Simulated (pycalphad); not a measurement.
Effect of Mg content in Cu-Mg

Source of the numbers: pycalphad with the COST 507 light-alloy database (1999); pressure 1 atm. The data set is of 1999 and partly superseded. Amounts are mole fractions of atoms.

Problem. One of these alloys has its liquidus at 999 °C, its solidus at 740 °C, and holds fcc 0.91, LAVES_C15 0.09 at 452 °C. Which?
(A) Cu-3.2Mg (at.%)
(B) Cu-0.8Mg (at.%)
(C) Cu-4.8Mg (at.%)
(D) Cu-6.4Mg (at.%)

Solution. D, Cu-6.4Mg (at.%). The others: Cu-0.8Mg (at.%), liquidus 1076, solidus 995; Cu-3.2Mg (at.%), liquidus 1046, solidus 850; Cu-4.8Mg (at.%), liquidus 1023, solidus 789

Database names, with the compositions (at.%) that they take in these runs: LAVES_C15: Cu 67 Mg 32.
